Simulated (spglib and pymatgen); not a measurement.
```cif
data_Cu4Sc4Se8
_chemical_formula_sum 'Sc4 Cu4 Se8'
_space_group_name_H-M_alt 'C2/m'
_space_group_IT_number 12
_space_group_name_Hall '-C 2y'
_cell_length_a 14.29087
_cell_length_b 3.90123
_cell_length_c 6.72293
_cell_angle_alpha 90.000
_cell_angle_beta 117.290
_cell_angle_gamma 90.000
loop_
_space_group_symop_operation_xyz
  'x, y, z'
  '-x, -y, -z'
  '-x, y, -z'
  'x, -y, z'
  'x+1/2, y+1/2, z'
  '-x+1/2, -y+1/2, -z'
  '-x+1/2, y+1/2, -z'
  'x+1/2, -y+1/2, z'
loop_
_atom_site_label
_atom_site_type_symbol
_atom_site_symmetry_multiplicity
_atom_site_Wyckoff_symbol
_atom_site_fract_x
_atom_site_fract_y
_atom_site_fract_z
_atom_site_occupancy
Sc1 Sc 4 i 0.24276 0.00000 0.23465 1
Cu1 Cu 4 i 0.43911 0.00000 0.10340 1
Se1 Se 4 i 0.12976 0.50000 0.30474 1
Se2 Se 4 i 0.12694 0.00000 0.78721 1
```

Q: Describe the stacking of atomic layers parallel to (010) and the surface mesh of an ideal cut.

A: Surface mesh 6.723 Å × 12.701 Å, angle 90.8°, area 85.38 Å². The stacking repeats (up to a lateral shift) every 1.951 Å. Layers (atoms within 0.1 Å grouped), per mesh:

```csv
layer,height (Å),atoms,gap to next (Å)
1,0.00,Cu2 Sc2 Se4,1.95
```

Coordinates from mp-1219343 of the Materials Project (computed, not measured). (spglib and pymatgen; tolerance 0.01 Å.)
